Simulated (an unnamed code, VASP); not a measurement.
# EuZn2P2: VASP beside the unnamed code, part 2 of 3

Wanted: the spread between two codes on one cell, functional and k mesh. The cell is taken from a series of VASP runs on this material, whose earlier steps may have relaxed, scaled or displaced it; both programs get it as it stands.

VASP 6.6.1 and the unnamed code.

So far. Step 2 (VASP: band structure, PBEsol, DFT+U): The cell holds one magnetic atom, so no antiferromagnetic order fits into it. Experiment finds antiferromagnetic order in this phase (below 23 K, arxiv:2203.12739), so this ferromagnetic run describes another state. The k-mesh is coarse for a metal.

### 3. The unnamed code: band structure, PBEsol, DFT+U

Level of this step: the unnamed code beside VASP: Kohn-Sham DFT, plane waves, PBEsol, DFT+U (unnamed code).

The unnamed code runs on its default PAW (the set named soft_2) files.

The same cell, functional, mesh and smearing now go to the unnamed code, which takes its cutoff from its data sets.

Contents of input.yaml:

```yaml
crystal:
  lattice:
    - [4.0311289793, 0.0, 0.0]
    - [-2.0155644897, 3.491060102, 0.0]
    - [0.0, 0.0, 6.8528054717]
  atoms:
    - { symbol: Eu, position: [0.0, 0.0, 0.0], spin: 6.703 }
    - { symbol: Zn, position: [0.66666667, 0.33333333, 0.3670823366], spin: -0.004 }
    - { symbol: Zn, position: [0.33333333, 0.66666667, 0.6329176634], spin: -0.004 }
    - { symbol: P, position: [0.66666667, 0.33333333, 0.7313553641], spin: -0.028 }
    - { symbol: P, position: [0.33333333, 0.66666667, 0.2686446359], spin: -0.028 }
hamiltonian:
  xc: pbesol
  pseudopotentials: { kind: paw }
  hubbard: { sites: [{ species: Eu, l: f, u_eff: 5.0 }] }
magnetization:
  spin_polarized: true
kpoints:
  mp_grid: { grid: [6, 6, 4] }
  band_path:
    path:
      - [0.0, 0.0, 0.0]
      - [0.13333, 0.0, 0.0]
      - [0.3, 0.0, 0.0]
      - [0.46667, 0.0, 0.0]
      - [0.46667, 0.06667, 0.0]
      - [0.41111, 0.17778, 0.0]
      - [0.35556, 0.28889, 0.0]
      - [0.28889, 0.28889, 0.0]
      - [0.17778, 0.17778, 0.0]
      - [0.06667, 0.06667, 0.0]
      - [0.0, 0.0, 0.03333]
      - [0.0, 0.0, 0.2]
      - [0.0, 0.0, 0.36667]
      - [0.0, 0.0, 0.5]
      - [0.16667, 0.0, 0.5]
      - [0.3, 0.0, 0.5]
      - [0.46667, 0.0, 0.5]
      - [0.46667, 0.06667, 0.5]
      - [0.41111, 0.17778, 0.5]
      - [0.35556, 0.28889, 0.5]
      - [0.28889, 0.28889, 0.5]
      - [0.17778, 0.17778, 0.5]
      - [0.06667, 0.06667, 0.5]
      - [0.5, 0.0, 0.46667]
      - [0.5, 0.0, 0.3]
      - [0.5, 0.0, 0.13333]
      - [0.33333, 0.33333, 0.0]
      - [0.33333, 0.33333, 0.16667]
      - [0.33333, 0.33333, 0.33333]
      - [0.33333, 0.33333, 0.5]
    npoints: 1
scf:
  occupations: { method: gaussian, width: 0.05 }
  n_extra_bands: 13
output:
  forces: true
  stress: true
  eigenvalues: true
  write_density: true
  write_potential: true
  elf: true
  volumetric_format: npy
```

Launch:

```console
$ dft run input.yaml --threads 2 --pin off --max-ram 4608MiB --backend cpu --events-out ev --progress --plain --runs-dir out
```

Numbers of over 12 decimals in the logs are rounded to 6 here.

Log:

```text
Eu: projections on atomic orbitals take those of the free atom [Kr 4d10] 4f7 5s2 5p6 5d0 6s2, of charge +0.00 (hamiltonian.pseudopotentials.projection_atoms); the dataset's partial waves leave at most 1.0e-3 of an orbital's norm unspanned inside its sphere
Zn: projections on atomic orbitals take those of the free atom [Ar] 3d10 4s2, of charge +0.00 (hamiltonian.pseudopotentials.projection_atoms); the dataset's partial waves leave at most 6.8e-7 of an orbital's norm unspanned inside its sphere
P: projections on atomic orbitals take those of the free atom [Ne] 3s2 3p3, of charge +0.00 (hamiltonian.pseudopotentials.projection_atoms); the dataset's partial waves leave at most 1.0e-7 of an orbital's norm unspanned inside its sphere
scf.n_extra_bands = 13 over 26 filled bands (N_el = 51.0): the run solves 39 bands
Engine: dft, aarch64-unknown-linux-gnu
Pseudopotentials: kind: paw
Pseudopotential: Eu, paw, valence charge 17, recommended cutoff 420 eV (normal), Eu.paw
Pseudopotential: Zn, paw, valence charge 12, recommended cutoff 420 eV (normal), Zn.paw
Pseudopotential: P, paw, valence charge 5, recommended cutoff 420 eV (normal), P.paw
Functional definition: PBEsol
  exchange = pbesol_x
  correlation = pbesol_c
Crystal: 5 atoms, lattice volume = 96.439 Å³
Basis set: ecut = 420 eV, 1907 PW (Γ), exchange–correlation on 54×54×96 points (8 copies of the dense FFT grid, shifted against one another)
Bands: 39, of which v1, the nominal top of the filled ones, is band 26 counted from 1 (25 counted from 0)
Symmetry: 12 space group operations
Space group: P-3m1 (ITA 164), of the structure as read, at distance tolerance 4.6e-5 Å
Magnetic group: BNS 164.85 (UNI 1315), of the structure as read, at distance tolerance 4.6e-5 Å
k-points: 24 of 144
Non-local potential: Eu, projectors of the file, l = 0: 3, l = 1: 2, l = 2: 2, l = 3: 3
Non-local potential: Zn, projectors of the file, l = 0: 2, l = 1: 2, l = 2: 3, l = 3: 1
Non-local potential: P, projectors of the file, l = 0: 2, l = 1: 2, l = 2: 2
PAW form: soft (Blöchl's): semilocal exchange-correlation on the pseudo side does not see the compensation charge
PAW frozen core: Eu, regenerated for the run's functional, and the local potential with it (the file was generated under x = pbe(κ = 0.804, μ = 0.219515), c = pbe(β = 0.066725))
PAW frozen core: Zn, regenerated for the run's functional, and the local potential with it (the file was generated under x = pbe(κ = 0.804, μ = 0.219515), c = pbe(β = 0.066725))
PAW frozen core: P, regenerated for the run's functional, and the local potential with it (the file was generated under x = pbe(κ = 0.804, μ = 0.219515), c = pbe(β = 0.066725))
PAW one-centre angular grid: Eu, 590 points (default); XC on 64 Gauss nodes
PAW one-centre angular grid: Zn, 590 points (default); XC on 64 Gauss nodes
PAW one-centre angular grid: P, 110 points (default); XC on 64 Gauss nodes
Initial density: superposition of atomic densities (chi_scale 0.1, normalization cell)
Starting moments: Σ|m| = 0.064 μB on 4 of 5 sites
Initial wavefunctions: pseudopotential atomic-orbital guess
Functional: x = pbesol(κ = 0.804, μ = 0.123457), c = pbesol(β = 0.046)
SCF iter   1: F=—  HF=-16709.816281 eV  |F-HF|=—  |Δ(HF+E_count)|=         —  Δρ=4.40e-2 (↑4.40e-2 ↓3.63e-2)  dr2=8.28e0  dr2_m=4.58e-1  M=6.993 μB ∫|m|=7.125 μB  β_m=0.30  ethr=3.10e-3  ⟨swp⟩=6.9  Hψ=9347  notcnv=0  defer=9
preconditioner: auto → Resta (q_TF=auto, 2.453 Å⁻¹)  ε∞=6.6  [insulator: Δε(μ)=0.336 eV  Ē_g=11.154 eV  σ=0.050 eV  W_gap=0.90  n_scr=22 (ndim 8)  ℏωp=26.5 eV  f_vac=0.000  D(μ)=0.31/eV (n_scr^D=0)  ε∞_Penn≈6.6]
spin=Collinear: Resta preconditioning applied to the charge; magnetization (m = ρ↑ − ρ↓) channel mixes plain (no charge-response kernel on spin).
SCF iter   2: F=—  HF=-16709.305083 eV  |F-HF|=—  |Δ(HF+E_count)|=   5.11e-1  Δρ=2.42e-2 (↑2.42e-2 ↓2.05e-2)  dr2=2.28e0  dr2_m=2.00e-1  M=7.000 μB ∫|m|=7.123 μB  β_m=0.41  ethr=3.10e-3  ⟨swp⟩=3.0  Hψ=4046  notcnv=0
SCF iter   3: F=—  HF=-16709.527007 eV  |F-HF|=—  |Δ(HF+E_count)|=   2.22e-1  Δρ=1.42e-2 (↑1.42e-2 ↓9.78e-3)  dr2=6.32e-1  dr2_m=4.69e-2  M=7.000 μB ∫|m|=7.161 μB  β_m=0.48  ethr=3.10e-3  ⟨swp⟩=3.2  Hψ=3717  notcnv=0
SCF iter   4: F=—  HF=-16709.743380 eV  |F-HF|=—  |Δ(HF+E_count)|=   2.16e-1  Δρ=5.09e-3 (↑5.09e-3 ↓2.96e-3)  dr2=5.50e-2  dr2_m=3.19e-3  M=7.000 μB ∫|m|=7.178 μB  β_m=0.62  ethr=1.24e-3  ⟨swp⟩=3.8  Hψ=5087  notcnv=0
SCF iter   5: F=—  HF=-16709.760226 eV  |F-HF|=—  |Δ(HF+E_count)|=   1.68e-2  Δρ=1.87e-3 (↑1.87e-3 ↓1.19e-3)  dr2=6.96e-3  dr2_m=5.35e-4  M=7.000 μB ∫|m|=7.166 μB  β_m=0.59  ethr=1.08e-4  ⟨swp⟩=3.8  Hψ=4615  notcnv=0
SCF iter   6: F=—  HF=-16709.757941 eV  |F-HF|=—  |Δ(HF+E_count)|=   2.28e-3  Δρ=1.07e-3 (↑1.07e-3 ↓7.33e-4)  dr2=2.76e-3  dr2_m=1.58e-4  M=7.000 μB ∫|m|=7.162 μB  β_m=0.79  ethr=1.36e-5  ⟨swp⟩=2.8  Hψ=3508  notcnv=0
SCF iter   7: F=—  HF=-16709.759455 eV  |F-HF|=—  |Δ(HF+E_count)|=   1.51e-3  Δρ=2.63e-4 (↑2.63e-4 ↓2.17e-4)  dr2=2.26e-4  dr2_m=8.00e-6  M=7.000 μB ∫|m|=7.165 μB  β_m=0.88  ethr=5.41e-6  ⟨swp⟩=2.4  Hψ=3532  notcnv=0
SCF iter   8: F=—  HF=-16709.759448 eV  |F-HF|=—  |Δ(HF+E_count)|=   7.02e-6  Δρ=1.44e-4 (↑1.44e-4 ↓6.92e-5)  dr2=3.50e-5  dr2_m=3.44e-6  M=7.000 μB ∫|m|=7.166 μB  β_m=0.94  ethr=4.43e-7  ⟨swp⟩=2.3  Hψ=2740  notcnv=0
Initial density: handed on by an earlier stage of this run
Starting moments: Σ|m| = 0.064 μB on 4 of 5 sites; this step starts from the density that it was given
iter 1 solved again at ethr=8.52e-8 eV; its pass at ethr=1.96e-6 eV (dr2=4.34e-5 eV) is discarded
SCF iter   1: F=—  HF=-16709.759481 eV  |F-HF|=—  |Δ(HF+E_count)|=         —  Δρ=7.14e-5 (↑7.14e-5 ↓6.96e-5)  dr2=2.01e-5  dr2_m=2.43e-7  M=7.000 μB ∫|m|=7.165 μB  ethr=8.52e-8  ⟨swp⟩=2.3  Hψ=15862  notcnv=0
iteration 1: the SCF starts in the orbital order of the open f shells that the search before it chose, by its bands or by converging an SCF in each of two, with that order's moments; no other order was found more than 0.2 meV higher (one found slightly lower counts as degenerate)
preconditioner: auto → Kerker (q_TF=auto, 2.453 Å⁻¹)  [metal: Δε(μ)=0.030 eV  Ē_g=12.379 eV  σ=0.050 eV  W_gap=0.32  n_scr=22 (ndim 8)  ℏωp=26.5 eV  f_vac=0.008  D(μ)=0.45/eV (n_scr^D=2)]
spin=Collinear: Kerker preconditioning applied to the charge; magnetization (m = ρ↑ − ρ↓) channel mixes plain (no charge-response kernel on spin).
SCF iter   2: F=—  HF=-16709.759501 eV  |F-HF|=—  |Δ(HF+E_count)|=   2.06e-5  Δρ=8.64e-5 (↑8.64e-5 ↓7.86e-5)  dr2=2.03e-5  dr2_m=2.01e-7  M=7.000 μB ∫|m|=7.166 μB  β_m=0.30  ethr=3.95e-8  ⟨swp⟩=2.0  Hψ=3298  notcnv=0
preconditioner: auto → Resta (q_TF=auto, 2.453 Å⁻¹)  ε∞=5.6  [insulator: Δε(μ)=0.081 eV  Ē_g=12.373 eV  σ=0.050 eV  W_gap=0.52  n_scr=22 (ndim 8)  ℏωp=26.5 eV  f_vac=0.009  D(μ)=0.46/eV (n_scr^D=2)  ε∞_Penn≈5.6]
spin=Collinear: Resta preconditioning applied to the charge; magnetization (m = ρ↑ − ρ↓) channel mixes plain (no charge-response kernel on spin).
SCF iter   3: F=—  HF=-16709.759493 eV  |F-HF|=—  |Δ(HF+E_count)|=   7.79e-6  Δρ=2.00e-5 (↑2.00e-5 ↓1.85e-5)  dr2=2.16e-6  dr2_m=9.68e-9  M=7.000 μB ∫|m|=7.166 μB  β_m=0.33  ethr=3.95e-8  ⟨swp⟩=2.4  Hψ=2662  notcnv=0
SCF iter   4: F=—  HF=-16709.759493 eV  |F-HF|=—  |Δ(HF+E_count)|=   4.70e-7  Δρ=9.94e-6 (↑9.94e-6 ↓8.21e-6)  dr2=4.91e-7  dr2_m=1.15e-8  M=7.000 μB ∫|m|=7.166 μB  β_m=0.55  ethr=4.23e-9  ⟨swp⟩=2.1  Hψ=2732  notcnv=0
SCF iter   5: F=-16709.759493 eV  HF=-16709.759493 eV  |F-HF|=8.03e-9  |Δ(HF+E_count)|=   1.26e-7  Δρ=2.09e-6 (↑2.09e-6 ↓1.86e-6)  dr2=6.93e-9  dr2_m=6.83e-10  M=7.000 μB ∫|m|=7.166 μB  ethr=1.96e-10  ⟨swp⟩=10.6  Hψ=14814  notcnv=0
SCF 1 converged in 5 iterations: F = -16709.759493 eV  dr2 = 6.93e-9
  greatest PAW one-centre occupation: 1.000 electrons in one spin orbital (limit 2), on the Eu atom at site 0 (counted from 0), in its partial waves of l = 0
NSCF: frozen V_eff on 30 k-points
SCF converged after 13 iterations (8 of them in the search for the orbital order of the open f shells)
Magnetization: 7.0000 μB (29.0000 up, 22.0000 down)
Absolute magnetization: 7.1682 μB (∫|ρ↑−ρ↓|, with the PAW one-centre terms)
Spin contamination: 0.0186 ħ² per cell (⟨S²⟩ above its minimum at these occupations)
Per-site moments (μB) at R_I (Å): [(6.831051, 1.224078), (-0.00353901, 0.999555), (-0.00353901, 0.999555), (-0.027606, 0.999555), (-0.027606, 0.999555)]
Free energy (F): -16709.759493 eV
Harris-Foulkes:  -16709.759493 eV  (|F-HF|=8.03e-9)
Internal energy: -16709.758917 eV  (E = F + TS)
E sigma→0 (E₀):  -16709.759205 eV
Entropy (-TS):   -0.000576 eV (-0.115 meV/atom)
Fermi energy:    10.409803 eV
--- Per-component energies (eV) ---
  E_band       = 97.270447
  E_kinetic    = 758.639130
  E_local      = -5578.329214  (includes V_loc(G=0)·N_el)
  E_nonlocal   = 1773.566723
  E_hartree    = 2310.590227
  E_xc         = -572.518556
  E_vxc        = -433.013483  (∫ρ·V_xc dr)
  E_hubbard    = 0.184645  (on-site DFT+U / exact-exchange correction)
  E_vhub       = -17.037847  (the Hubbard potential's part of the band-sum identity)
  E_paw        = -10975.527464  (= ΣΔE_a)
  E_vpaw       = -1027.736000  (= ΣTr[D̂ρ^β])
  E_aug_tail   = -0.000749  (compensation charges beyond the density's cutoff)
  E_ewald      = -4428.637392
  E_core_change = 2.273733  (= ΣΔE_core)
  E_smearing   = -0.000576  (= −TS)
  E_closure    = -0.000000  (closes the sum)
  Σ components = -16709.759493   (vs F -16709.759493, Δ=0.00e0)
--- Forces (eV/Å), atoms counted from 1 ---
  atom   1  Eu     0.00000000     0.00000000     0.00000000
  atom   2  Zn    -0.00000000     0.00000000     0.00166518
  atom   3  Zn     0.00000000    -0.00000000    -0.00166518
  atom   4  P      0.00000000     0.00000000    -0.00669300
  atom   5  P      0.00000000    -0.00000000     0.00669300
  max |Σ_I F_I| component: 1.85e-17 eV/Å
--- Stress (GPa, compression-positive) ---
       -0.069222       0.000000      -0.000000
        0.000000      -0.069222      -0.000000
       -0.000000      -0.000000      -0.076312
  P = ⅓ Tr σ = -0.0716 GPa (-0.716 kbar)
--- Band table (eV; the first three rows and the last of 48) ---
  k-point 0 ↑: bands = [... 22 lower, 8.7202, 8.8183, 8.8183, 8.9318, 10.3315, 10.4129, 10.4129, 11.1810, ... 9 higher]
  k-point 1 ↑: bands = [... 22 lower, 8.7298, 8.8233, 8.8233, 8.9318, 9.3471, 10.0450, 10.0450, 10.8619, ... 9 higher]
  k-point 2 ↑: bands = [... 22 lower, 8.8239, 8.9318, 8.9466, 8.9814, 8.9814, 9.6520, 9.6520, 10.7531, ... 9 higher]
  k-point 23 ↓: bands = [... 22 lower, 12.3857, 12.3857, 14.6897, 14.7858, 14.9070, 14.9070, 16.7733, 16.7733, ... 9 higher]
Occupation matrices written to <dir>
```

Run time: 22 s. Hardware: 2 threads of Arm Neoverse V1, shared host; peak memory 0.5 GiB.

### 4. Comparison

Known differences besides the potentials themselves: U acts on the PAW sphere in VASP and on atomic orbitals in the unnamed code, so only states and trends compare; the cutoff is 420 eV in the unnamed code and 450 eV in VASP; the unnamed code makes its cores anew for this functional, VASP keeps those of its PBE data sets; site moments are counted in spheres of each program's own size. Total energies have different zeros and are not compared.

The two programs side by side:

```tsv
quantity	unnamed code	VASP	difference
pressure (GPa)	-0.07	-0.02	-0.05
pressure without the unnamed code's Pulay correction (GPa)	-0.16	-0.02	-0.14
total moment (μB)	7.00	7.00	0.00
moment on Eu1 (μB)	6.83	6.70	+0.13
```

At this near-relaxed geometry the largest component of a force difference is 9 meV/Å. The unnamed code's pressure holds a Pulay correction of 0.09 GPa; VASP's holds none.

### 5. VASP: single point, PBEsol, DFT+U

With cell and atoms fixed, the geometry can't cause a difference; cores, projectors, grids and the points listed under the comparison can.

Contents of INCAR:

```
SYSTEM = EuZn2P2
PREC = Accurate
ENCUT = 450
EDIFF = 1E-06
NELM = 150
ISMEAR = -5
SIGMA = 0.05
LREAL = .FALSE.
ALGO = Normal
GGA = PS
NBANDS = 43
ISPIN = 2
MAGMOM = 6.703 -0.004 -0.004 -0.028 -0.028
LDAU = .TRUE.
LDAUTYPE = 2
LDAUL = 3 -1 -1
LDAUU = 5 0 0
LDAUJ = 0 0 0
LDAUPRINT = 1
LASPH = .TRUE.
LMAXMIX = 6
AMIX = 0.2
BMIX = 1E-04
AMIX_MAG = 0.8
BMIX_MAG = 1E-04
LORBIT = 11
LWAVE = .FALSE.
LCHARG = .FALSE.
KPAR = 4
NEDOS = 2001
```

Contents of POSCAR:

```
EuZn2P2
1.0
    4.0311289793      0.0000000000      0.0000000000
   -2.0155644897      3.4910601020      0.0000000000
    0.0000000000      0.0000000000      6.8528054717
Eu Zn P
1 2 2
Direct
    0.0000000000      0.0000000000      0.0000000000
    0.6666666700      0.3333333300      0.3670823366
    0.3333333300      0.6666666700      0.6329176634
    0.6666666700      0.3333333300      0.7313553641
    0.3333333300      0.6666666700      0.2686446359
```

Contents of KPOINTS:

```
Automatic mesh
0
Gamma
9 9 5
0 0 0
```

Potentials, in the order of the species: Eu, Zn and P (PBE family, release 64).

Launch:

```console
$ mpirun -np 4 vasp_std
```

Log:

```text
[banner, memory and clock lines left out]
running    4 mpi-ranks, on    1 nodes
[...]
[... a notice as in an earlier step ...]

 LDA part: xc-table for (Slater+PW92), standard interpolation
 POSCAR, INCAR and KPOINTS ok, starting setup
[...]
entering main loop
       N       E                     dE             d eps       ncg     rms          rms(c)
DAV:   1     0.331520368847E+03    0.33152E+03   -0.18356E+04 12489   0.379E+03
DAV:   2     0.331031697988E+02   -0.29842E+03   -0.25858E+03 11293   0.436E+02
DAV:   3    -0.198014096000E+02   -0.52905E+02   -0.51437E+02 10530   0.138E+02
DAV:   4    -0.250160714465E+02   -0.52147E+01   -0.51727E+01 15174   0.377E+01
[...]
DAV:  16    -0.293765862578E+02    0.29126E-05   -0.71271E-06 12885   0.299E-02    0.158E-02
DAV:  17    -0.293765879022E+02   -0.16443E-05   -0.30870E-06  9625   0.115E-02    0.799E-03
DAV:  18    -0.293765877143E+02    0.18788E-06   -0.17478E-07  5249   0.646E-03
   1 F= -.29376588E+02 E0= -.29376588E+02  d E =0.000000E+00  mag=     7.0000
|                                                                             |
|           W    W    AA    RRRRR   N    N  II  N    N   GGGG   !!!           |
|           W    W   A  A   R    R  NN   N  II  NN   N  G    G  !!!           |
|           W    W  A    A  R    R  N N  N  II  N N  N  G       !!!           |
|           W WW W  AAAAAA  RRRRR   N  N N  II  N  N N  G  GGG   !            |
|           WW  WW  A    A  R   R   N   NN  II  N   NN  G    G                |
|           W    W  A    A  R    R  N    N  II  N    N   GGGG   !!!           |
|                                                                             |
|     Tetrahedron method does not include variations of the Fermi             |
|     occupations, so forces and stress will be inaccurate. We suggest        |
|     using a different smearing scheme ISMEAR = 1 or 2 for metals in         |
|     relaxations.                                                            |
|                                                                             |
```

Parts of OUTCAR (step 5):

```text
  Total       -0.0400258     -0.0400258      0.0524066      0.0000000      0.0000000      0.0000000
  in kB       -0.6649636     -0.6649636      0.8706513      0.0000000      0.0000000      0.0000000
  external PRESSURE =      -0.1530920 kB  Pullay stress =       0.0000000 kB

 POSITION                                       TOTAL-FORCE (eV/Angst)
 -----------------------------------------------------------------------------------
      0.00000      0.00000      0.00000         0.000000      0.000000      0.000000
      2.01556      1.16369      2.51554         0.000000      0.000000      0.004926
     -0.00000      2.32737      4.33726        -0.000000     -0.000000     -0.004926
      2.01556      1.16369      5.01184        -0.000000      0.000000      0.005567
     -0.00000      2.32737      1.84097         0.000000     -0.000000     -0.005567
 -----------------------------------------------------------------------------------
    total drift:                               -0.000000     -0.000000      0.000000

  FREE ENERGIE OF THE ION-ELECTRON SYSTEM (eV)
  ---------------------------------------------------
  free  energy   TOTEN  =       -29.3765877143 eV

  energy  without entropy=      -29.3765877143  energy(sigma->0) =      -29.37658771

 magnetization (x)
# of ion       s       p       d       f       tot
--------------------------------------------------
    1       -0.011  -0.100   0.064   6.750   6.704
    2       -0.002  -0.002  -0.001   0.000  -0.005
    3       -0.002  -0.002  -0.001   0.000  -0.005
    4       -0.005  -0.021   0.000   0.000  -0.026
    5       -0.005  -0.021   0.000   0.000  -0.026
--------------------------------------------------
tot         -0.025  -0.146   0.063   6.750   6.642

[... 1 part as in an earlier step ...]

[... 2 further parts left out ...]
[key lines of the parts left out:]
E-fermi :   4.5100
```

With tetrahedra the forces and stress of a metal are not exact derivatives of the energy.

### 6. The unnamed code: single point, PBEsol, DFT+U

The same cell, functional, mesh and smearing now go to the unnamed code, which takes its cutoff from its data sets.

The cell is taken from a series of VASP runs on this material, whose earlier steps may have relaxed, scaled or displaced it; both programs get it as it stands.

input.yaml, the sections that differ from step 3:

```yaml
kpoints:
  mp_grid: { grid: [9, 9, 5] }
scf:
  occupations: { method: tetrahedron }
output:
  forces: true
  stress: true
# crystal, hamiltonian, magnetization: as in step 3
```

Launch:

```console
$ dft run input.yaml --threads 2 --pin off --max-ram 4608MiB --backend cpu --events-out ev --progress --plain --runs-dir out
```

Log:

```text
Warning: output.forces, output.stress, relax.cell or npt_langevin: where a Kohn–Sham band that disperses or a degenerate level is filled in part under the method tetrahedron, the forces or the stress that this run publishes need not agree with its energy (scf.occupations.method in the input reference, under Limitations); prefer a smearing scheme for the forces or the stress
[...]
k-point 1 ↑: bands = [... 22 lower, 8.7055, 8.8244, 8.8244, 8.9351, 9.5619, 10.1531, 10.1531, 10.9043, ... 5 higher]
  k-point 2 ↑: bands = [... 22 lower, 8.8256, 8.9195, 8.9195, 8.9351, 8.9931, 9.7368, 9.7368, 10.7719, ... 5 higher]
  k-point 49 ↓: bands = [... 22 lower, 12.4518, 12.4518, 14.3973, 14.8831, 14.8831, 14.9849, 16.6414, 16.6414, ... 5 higher]
Occupation matrices written to <dir>
[key lines of the parts left out:]
SCF converged after 16 iterations
Magnetization: 7.0000 μB (29.0000 up, 22.0000 down)
Free energy (F): -16709.776172 eV
Fermi energy:    10.410594 eV
P = ⅓ Tr σ = -0.0762 GPa (-0.762 kbar)
```

Elapsed: 24 s, on 2 threads; peak memory 0.69 GiB; 46 s of CPU time.

The run ends at a pressure of -0.08 GPa, with forces up to 0.0040 eV/Å.

### 7. Side by side

The two programs side by side:

```tsv
quantity	unnamed code	VASP	difference
pressure (GPa)	-0.08	-0.02	-0.06
pressure without the unnamed code's Pulay correction (GPa)	-0.16	-0.02	-0.15
total moment (μB)	7.00	7.00	0.00
moment on Eu1 (μB)	6.83	6.70	+0.13
```

At this near-relaxed geometry the largest component of a force difference is 10 meV/Å. The unnamed code's pressure holds a Pulay correction of 0.09 GPa; VASP's holds none.

(Part 2 of 3 ends here.)

[Lines on the potential files, build, host, timing and source positions are cut from VASP's logs without a mark.]

[Logs are printed without paths, hosts, clocks, repeated set-up lines and the standing remarks that a program may print on its own settings, such as how far it seeks lower states.]

[Hosts, paths, dates, database ids (printed as entryN), source tags and the programs' standing remarks are cut or masked in the printed files.]
